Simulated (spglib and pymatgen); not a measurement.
**NdMnO$_{3}$ in Pnma**

```cif
data_Mn4Nd4O12
_chemical_formula_sum 'Nd4 Mn4 O12'
_space_group_name_H-M_alt 'Pnma'
_space_group_IT_number 62
_space_group_name_Hall '-P 2ac 2n'
_cell_length_a 5.59498
_cell_length_b 7.74394
_cell_length_c 5.43901
_cell_angle_alpha 90.000
_cell_angle_beta 90.000
_cell_angle_gamma 90.000
loop_
_atom_site_label
_atom_site_type_symbol
_atom_site_symmetry_multiplicity
_atom_site_Wyckoff_symbol
_atom_site_fract_x
_atom_site_fract_y
_atom_site_fract_z
_atom_site_occupancy
Nd1 Nd 4 c 0.05172 0.75000 0.01171 1
Mn1 Mn 4 b 0.00000 0.00000 0.50000 1
O1 O 4 c 0.01923 0.25000 0.41779 1
O2 O 8 d 0.20534 0.04384 0.78819 1
```

Q: How many optical modes are there at Γ, of which symmetry, and which show in IR and Raman spectra?

A: Point group mmm, 20 atoms in the primitive cell, 60 modes. Γ = 7Ag + 5B1g + 7B2g + 5B3g + 8Au + 10B1u + 8B2u + 10B3u. Acoustic: B1u + B2u + B3u. IR active: 9B1u + 7B2u + 9B3u. Raman active: 7Ag + 5B1g + 7B2g + 5B3g. Silent: 8Au. (Labels as in phonopy's character tables, standard setting.)

Coordinates from mp-20852 of the Materials Project (computed, not measured). Analysis: spglib and pymatgen, 0.01 Å.
